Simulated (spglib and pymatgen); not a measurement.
# CoTeO$_{4}$: a form to analyse

```
CELL_PARAMETERS angstrom
      5.54519     0.00000     0.00000
      0.00000     4.65422     0.00000
     -2.12603     0.00000     5.14138
ATOMIC_POSITIONS crystal
  Co 0.00000 0.00000 0.50000
  Co 0.00000 0.50000 0.00000
  Te 0.50000 0.50000 0.50000
  Te 0.50000 0.00000 0.00000
  O  0.17178 0.18223 0.86294
  O  0.82822 0.81777 0.13706
  O  0.82822 0.68223 0.63706
  O  0.17178 0.31777 0.36294
  O  0.35326 0.71726 0.17182
  O  0.64674 0.28274 0.82818
  O  0.64674 0.21726 0.32818
  O  0.35326 0.78274 0.67182
```

Q: Give it as an XYZ file.

A: 
```xyz
12
Lattice="5.5452 0.0000 0.0000 0.0000 4.6542 0.0000 -2.1260 0.0000 5.1414" Properties=species:S:1:pos:R:3 pbc="T T T"
Co    -1.0630     0.0000     2.5707
Co     0.0000     2.3271     0.0000
Te     1.7096     2.3271     2.5707
Te     2.7726     0.0000     0.0000
O     -0.8821     0.8482     4.4367
O      4.3013     3.8061     0.7047
O      3.2382     3.1753     3.2753
O      0.1809     1.4789     1.8660
O      1.5936     3.3383     0.8834
O      1.8256     1.3160     4.2580
O      2.8886     1.0112     1.6873
O      0.5306     3.6431     3.4541
```

Coordinates from mp-1226075 of the Materials Project (computed, not measured). (spglib and pymatgen; tolerance 0.01 Å.)
